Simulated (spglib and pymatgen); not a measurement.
**Lu2Ga8Co in P4/mmm**

Space group P4/mmm (No. 123); a = b = 4.146 Å, c = 10.872 Å, α = β = γ = 90.00°

```
atom  site  symmetry       x       y       z
----  ----  --------  ------  ------  ------
Lu      2g       4mm  0.0000  0.0000  0.3063
Ga      4i      2mm.  0.0000  0.5000  0.1173
Ga      2e      mmm.  0.0000  0.5000  0.5000
Ga      2h       4mm  0.5000  0.5000  0.3052
Co      1a     4/mmm  0.0000  0.0000  0.0000
```

### Question
Generate every atomic position in the conventional cell.

### Answer
11 atoms, in fractional coordinates:

```csv
atom,x,y,z
Lu,0.0000,0.0000,0.3063
Lu,0.0000,0.0000,0.6937
Ga,0.0000,0.5000,0.1173
Ga,0.0000,0.5000,0.8827
Ga,0.5000,0.0000,0.1173
Ga,0.5000,0.0000,0.8827
Ga,0.0000,0.5000,0.5000
Ga,0.5000,0.0000,0.5000
Ga,0.5000,0.5000,0.3052
Ga,0.5000,0.5000,0.6948
Co,0.0000,0.0000,0.0000
```

The structure is the DFT-relaxed one (GGA, GGA+U or r2SCAN) of Materials Project entry mp-1103541. By spglib and pymatgen, symprec 0.01 Å.
